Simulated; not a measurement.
Input file for the program: R-B3LYP-D3(BJ)/def2-TZVP on CH6NOP (a complex).

Input for the program:
```yaml
crystal:
  periodic: [false, false, false]
  atoms:
    - {symbol: P, position_ang: [0.05281638, 0.52613644, 0.01797390]}
    - {symbol: H, position_ang: [1.41689144, 0.77346613, 0.02550914]}
    - {symbol: H, position_ang: [0.23373252, -0.81961633, -0.25738678]}
    - {symbol: H, position_ang: [-0.05598254, 0.84529147, -1.32597098]}
    - {symbol: N, position_ang: [-0.68743055, 0.83147570, 3.42396735]}
    - {symbol: C, position_ang: [0.28555643, -0.08897986, 3.49604061]}
    - {symbol: O, position_ang: [0.73057594, -0.56607346, 4.50513120]}
    - {symbol: H, position_ang: [-1.10737949, 1.17754674, 4.27227128]}
    - {symbol: H, position_ang: [-1.00374125, 1.18043047, 2.53488456]}
    - {symbol: H, position_ang: [0.64819545, -0.37206132, 2.48151813]}
basis:
  gaussian:
    orbitals: def2-TZVP
hamiltonian:
  xc: b3lyp
  dispersion: d3bj
relax: {f_tol: 0.004, max_steps: 120}
scf: {lower_state_search: off}
```

Output:

```
Functional definition: B3LYP
[...]
these checks for a lower state are left out or cut short: stability, starts, cluster_reference, orbital_swaps, neighbouring_geometries, increment
integrals: 0.07 GiB planned
1032 factors; their error is unknown
mean field: 0.65 GiB planned
mean field evaluation 1: about -13955.7725 eV, gradient 6.5e1 eV
mean field evaluation 2: about -13944.1607 eV, gradient 1.0e2 eV
mean field evaluation 4: about -13963.3145 eV, gradient 7.5e0 eV
mean field evaluation 8: about -13963.4166 eV, gradient 1.6e-1 eV
mean field evaluation 16: about -13963.4252 eV, gradient 7.2e-5 eV
mean field -13963.42521757 eV, -513.1464119961 hartree, gradient 4.3e-6 eV, S^2 0.000000; 0 other end points of the search recorded, 0 dependent functions left out
the calculation of the forces begins
reference -13963.42549354 eV, -513.1464221377 hartree; 21, 21 occupied and 145, 145 virtual orbitals, 1032 factors
relax step   1: F+E_penalty+E_count = -13963.70171100 eV  Δ(F+E_penalty+E_count) = +0.000e0 eV  max|allowed force component| = 7.944e-1 eV/Å  Δτ_max = 0.0000 Å  (18 SCF iters, accepted)
these checks for a lower state are left out or cut short: stability, starts, cluster_reference, orbital_swaps, neighbouring_geometries, increment
integrals: 0.07 GiB planned
1032 factors; their error is unknown
mean field: 0.64 GiB planned
mean field -13963.51172532 eV, -513.1495910972 hartree, gradient 2.1e-6 eV, S^2 0.000000; 0 other end points of the search recorded, 0 dependent functions left out
the calculation of the forces begins
reference -13963.51200766 eV, -513.1496014730 hartree; 21, 21 occupied and 145, 145 virtual orbitals, 1032 factors
relax step   2: F+E_penalty+E_count = -13963.76926093 eV  Δ(F+E_penalty+E_count) = -6.755e-2 eV  max|allowed force component| = 3.759e-1 eV/Å  Δτ_max = 0.1920 Å  (20 SCF iters, accepted)
these checks for a lower state are left out or cut short: stability, starts, cluster_reference, orbital_swaps, neighbouring_geometries, increment
integrals: 0.07 GiB planned
1032 factors; their error is unknown
mean field: 0.64 GiB planned
mean field evaluation 32: about -13963.5176 eV, gradient 3.4e-1 eV
mean field -13963.51771819 eV, -513.1498113313 hartree, gradient 2.0e-6 eV, S^2 0.000000; 0 other end points of the search recorded, 0 dependent functions left out
the calculation of the forces begins
reference -13963.51800042 eV, -513.1498217030 hartree; 21, 21 occupied and 145, 145 virtual orbitals, 1032 factors
relax step   3: F+E_penalty+E_count = -13963.77620696 eV  Δ(F+E_penalty+E_count) = -6.946e-3 eV  max|allowed force component| = 1.623e-1 eV/Å  Δτ_max = 0.0479 Å  (21 SCF iters, accepted)
these checks for a lower state are left out or cut short: stability, starts, cluster_reference, orbital_swaps, neighbouring_geometries, increment
integrals: 0.07 GiB planned
1032 factors; their error is unknown
mean field: 0.64 GiB planned
mean field -13963.52236436 eV, -513.1499820747 hartree, gradient 1.6e-6 eV, S^2 0.000000; 0 other end points of the search recorded, 0 dependent functions left out
the calculation of the forces begins
reference -13963.52264844 eV, -513.1499925145 hartree; 21, 21 occupied and 145, 145 virtual orbitals, 1032 factors
relax step   4: F+E_penalty+E_count = -13963.78029854 eV  Δ(F+E_penalty+E_count) = -4.092e-3 eV  max|allowed force component| = 1.655e-1 eV/Å  Δτ_max = 0.0942 Å  (20 SCF iters, accepted)
these checks for a lower state are left out or cut short: stability, starts, cluster_reference, orbital_swaps, neighbouring_geometries, increment
integrals: 0.07 GiB planned
1032 factors; their error is unknown
mean field: 0.64 GiB planned
mean field -13963.52457703 eV, -513.1500633891 hartree, gradient 2.1e-6 eV, S^2 0.000000; 0 other end points of the search recorded, 0 dependent functions left out
the calculation of the forces begins
reference -13963.52486222 eV, -513.1500738694 hartree; 21, 21 occupied and 145, 145 virtual orbitals, 1032 factors
relax step   5: F+E_penalty+E_count = -13963.78186969 eV  Δ(F+E_penalty+E_count) = -1.571e-3 eV  max|allowed force component| = 8.786e-2 eV/Å  Δτ_max = 0.0450 Å  (21 SCF iters, accepted)
these checks for a lower state are left out or cut short: stability, starts, cluster_reference, orbital_swaps, neighbouring_geometries, increment
integrals: 0.07 GiB planned
1032 factors; their error is unknown
mean field: 0.64 GiB planned
mean field -13963.52873366 eV, -513.1502161424 hartree, gradient 1.9e-6 eV, S^2 0.000000; 0 other end points of the search recorded, 0 dependent functions left out
the calculation of the forces begins
reference -13963.52902057 eV, -513.1502266859 hartree; 21, 21 occupied and 145, 145 virtual orbitals, 1032 factors
relax step   6: F+E_penalty+E_count = -13963.78392706 eV  Δ(F+E_penalty+E_count) = -2.057e-3 eV  max|allowed force component| = 9.155e-2 eV/Å  Δτ_max = 0.1044 Å  (20 SCF iters, accepted)
these checks for a lower state are left out or cut short: stability, starts, cluster_reference, orbital_swaps, ne
[...]
 orbital_swaps, neighbouring_geometries, increment
integrals: 0.07 GiB planned
1032 factors; their error is unknown
mean field: 0.63 GiB planned
mean field -13963.55629378 eV, -513.1512289579 hartree, gradient 1.7e-6 eV, S^2 0.000000; 0 other end points of the search recorded, 0 dependent functions left out
the calculation of the forces begins
reference -13963.55658818 eV, -513.1512397769 hartree; 21, 21 occupied and 145, 145 virtual orbitals, 1032 factors
relax step  22: F+E_penalty+E_count = -13963.79503576 eV  Δ(F+E_penalty+E_count) = -1.669e-4 eV  max|allowed force component| = 8.634e-2 eV/Å  Δτ_max = 0.0252 Å  (21 SCF iters, accepted)
these checks for a lower state are left out or cut short: stability, starts, cluster_reference, orbital_swaps, neighbouring_geometries, increment
integrals: 0.07 GiB planned
1032 factors; their error is unknown
mean field: 0.63 GiB planned
mean field -13963.55742489 eV, -513.1512705256 hartree, gradient 1.8e-6 eV, S^2 0.000000; 0 other end points of the search recorded, 0 dependent functions left out
the calculation of the forces begins
reference -13963.55772066 eV, -513.1512813949 hartree; 21, 21 occupied and 145, 145 virtual orbitals, 1032 factors
relax step  23: F+E_penalty+E_count = -13963.79525562 eV  Δ(F+E_penalty+E_count) = -2.199e-4 eV  max|allowed force component| = 5.207e-2 eV/Å  Δτ_max = 0.0374 Å  (21 SCF iters, accepted)
these checks for a lower state are left out or cut short: stability, starts, cluster_reference, orbital_swaps, neighbouring_geometries, increment
integrals: 0.07 GiB planned
1032 factors; their error is unknown
mean field: 0.62 GiB planned
mean field -13963.55808213 eV, -513.1512946785 hartree, gradient 1.9e-6 eV, S^2 0.000000; 0 other end points of the search recorded, 0 dependent functions left out
the calculation of the forces begins
reference -13963.55837901 eV, -513.1513055888 hartree; 21, 21 occupied and 145, 145 virtual orbitals, 1032 factors
relax step  24: F+E_penalty+E_count = -13963.79538149 eV  Δ(F+E_penalty+E_count) = -1.259e-4 eV  max|allowed force component| = 3.117e-2 eV/Å  Δτ_max = 0.0310 Å  (21 SCF iters, accepted)
these checks for a lower state are left out or cut short: stability, starts, cluster_reference, orbital_swaps, neighbouring_geometries, increment
integrals: 0.07 GiB planned
1032 factors; their error is unknown
mean field: 0.62 GiB planned
mean field -13963.55925037 eV, -513.1513376106 hartree, gradient 1.9e-6 eV, S^2 0.000000; 0 other end points of the search recorded, 0 dependent functions left out
the calculation of the forces begins
reference -13963.55954901 eV, -513.1513485854 hartree; 21, 21 occupied and 145, 145 virtual orbitals, 1032 factors
relax step  25: F+E_penalty+E_count = -13963.79537002 eV  Δ(F+E_penalty+E_count) = +1.147e-5 eV  max|allowed force component| = 4.373e-2 eV/Å  Δτ_max = 0.0462 Å  (21 SCF iters, rejected (line search))
these checks for a lower state are left out or cut short: stability, starts, cluster_reference, orbital_swaps, neighbouring_geometries, increment
integrals: 0.07 GiB planned
1032 factors; their error is unknown
mean field: 0.62 GiB planned
mean field evaluation 192: about -13963.5506 eV, gradient 4.1e-3 eV
mean field -13963.55874732 eV, -513.1513191238 hartree, gradient 1.9e-6 eV, S^2 0.000000; 0 other end points of the search recorded, 0 dependent functions left out
the calculation of the forces begins
reference -13963.55904501 eV, -513.1513300638 hartree; 21, 21 occupied and 145, 145 virtual orbitals, 1032 factors
relax step  26: F+E_penalty+E_count = -13963.79546058 eV  Δ(F+E_penalty+E_count) = -7.910e-5 eV  max|allowed force component| = 2.333e-2 eV/Å  Δτ_max = 0.0220 Å  (21 SCF iters, accepted)
these checks for a lower state are left out or cut short: stability, starts, cluster_reference, orbital_swaps, neighbouring_geometries, increment
integrals: 0.07 GiB planned
1032 factors; their error is unknown
mean field: 0.62 GiB planned
mean field -13963.55923975 eV, -513.1513372204 hartree, gradient 2.0e-6 eV, S^2 0.000000; 0 other end points of the search recorded, 0 dependent functions left out
the calculation of the forces begins
reference -13963.55953875 eV, -513.1513482083 hartree; 21, 21 occupied and 145, 145 virtual orbitals, 1032 factors
relax step  27: F+E_penalty+E_count = -13963.79553260 eV  Δ(F+E_penalty+E_count) = -7.202e-5 eV  max|allowed force component| = 1.706e-2 eV/Å  Δτ_max = 0.0425 Å  (21 SCF iters, accepted)
these checks for a lower state are left out or cut short: stability, starts, cluster_reference, orbital_swaps, neighbouring_geometries, increment
integrals: 0.07 GiB planned
1032 factors; their error is unknown
mean field: 0.62 GiB planned
mean field -13963.55998402 eV, -513.1513645717 hartree, gradient 2.0e-6 eV, S^2 0.000000; 0 other end points of the search recorded, 0 dependent functions left out
the calculation of the forces begins
reference -13963.56028363 eV, -513.1513755821 hartree; 21, 21 occupied and 145, 145 virtual orbitals, 1032 factors
relax step  28: F+E_penalty+E_count = -13963.79555394 eV  Δ(F+E_penalty+E_count) = -2.134e-5 eV  max|allowed force component| = 9.680e-3 eV/Å  Δτ_max = 0.0162 Å  (21 SCF iters, accepted)
these checks for a lower state are left out or cut short: stability, starts, cluster_reference, orbital_swaps, neighbouring_geometries, increment
integrals: 0.07 GiB planned
1032 factors; their error is unknown
mean field: 0.62 GiB planned
mean field -13963.55989818 eV, -513.1513614172 hartree, gradient 2.0e-6 eV, S^2 0.000000; 0 other end points of the search recorded, 0 dependent functions left out
the calculation of the forces begins
reference -13963.56019779 eV, -513.1513724278 hartree; 21, 21 occupied and 145, 145 virtual orbitals, 1032 factors
relax step  29: F+E_penalty+E_count = -13963.79556300 eV  Δ(F+E_penalty+E_count) = -9.055e-6 eV  max|allowed force component| = 5.496e-3 eV/Å  Δτ_max = 0.0032 Å  (23 SCF iters, accepted)
these checks for a lower state are left out or cut short: stability, starts, cluster_reference, orbital_swaps, neighbouring_geometries, increment
integrals: 0.07 GiB planned
1032 factors; their error is unknown
mean field: 0.62 GiB planned
mean field evaluation 224: about -13963.5599 eV, gradient 1.8e-6 eV
mean field -13963.55989096 eV, -513.1513611520 hartree, gradient 2.0e-6 eV, S^2 0.000000; 0 other end points of the search recorded, 0 dependent functions left out
the calculation of the forces begins
reference -13963.56019057 eV, -513.1513721624 hartree; 21, 21 occupied and 145, 145 virtual orbitals, 1032 factors
relax step  30: F+E_penalty+E_count = -13963.79556423 eV  Δ(F+E_penalty+E_count) = -1.231e-6 eV  max|allowed force component| = 3.720e-3 eV/Å  Δτ_max = 0.0007 Å  (23 SCF iters, accepted)
Total energy: -13963.79586384 eV, -513.1600329953 hartree
Atom 0 at     0.163974     0.565372    -0.262637 Å, force     0.000024     0.000127    -0.001616 eV/Å
Atom 1 at     1.439798     0.925752    -0.759468 Å, force    -0.001142     0.000279     0.000131 eV/Å
Atom 2 at     0.149442    -0.699332    -0.898875 Å, force    -0.000160     0.000524     0.000322 eV/Å
Atom 3 at    -0.547224     1.218432    -1.298422 Å, force     0.001275    -0.000889     0.001197 eV/Å
Atom 4 at    -0.512499     0.689869     3.374575 Å, force    -0.000137    -0.002148     0.002480 eV/Å
Atom 5 at     0.258547    -0.171482     4.077438 Å, force     0.000622     0.001695     0.001475 eV/Å
Atom 6 at     0.221852    -0.326399     5.278392 Å, force    -0.000288     0.000144    -0.003720 eV/Å
Atom 7 at    -1.182089     1.260853     3.864520 Å, force     0.001952    -0.000998    -0.002272 eV/Å
Atom 8 at    -0.427837     0.763591     2.372276 Å, force    -0.000673     0.001009     0.001005 eV/Å
Atom 9 at     0.949270    -0.739039     3.426140 Å, force    -0.001472     0.000257     0.000999 eV/Å
Dipole moment:    -0.121515     0.275692    -1.037977 e Å
Checks for a lower state left out: stability, starts, cluster_reference, orbital_swaps, neighbouring_geometries, increment
```

The run converged.

Cost: about 3 core-minutes (a rough figure).
